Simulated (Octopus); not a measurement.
Octopus 16.4 input:

```
CalculationMode = gs
UnitsOutput = eV_Angstrom
PseudopotentialSet = hgh_lda
XCFunctional = lda_x + lda_c_pw
Radius = 5*angstrom
Spacing = 0.25*angstrom
ExtraStates = 3
MaximumIter = 120
%Species
 "Si" | species_pseudo | set | standard
%
%Coordinates
 "Si" | -1.0564*angstrom | 0.0000*angstrom | -0.0040*angstrom
 "Si" | 0.5957*angstrom | 0.0000*angstrom | -1.3841*angstrom
 "Si" | 0.5884*angstrom | 0.0000*angstrom | 1.3882*angstrom
%
```

Question: How many valence electrons does the run hold, and roughly how many grid points?

Answer: 12 electrons, about 52000 points.

Question: What occupied eigenvalues does it converge to?

Answer: -14.31, -10.58, -8.93, -6.17, -6.05, -5.46 eV.

Question: And the dipole moment?

Answer: 0.38 D.
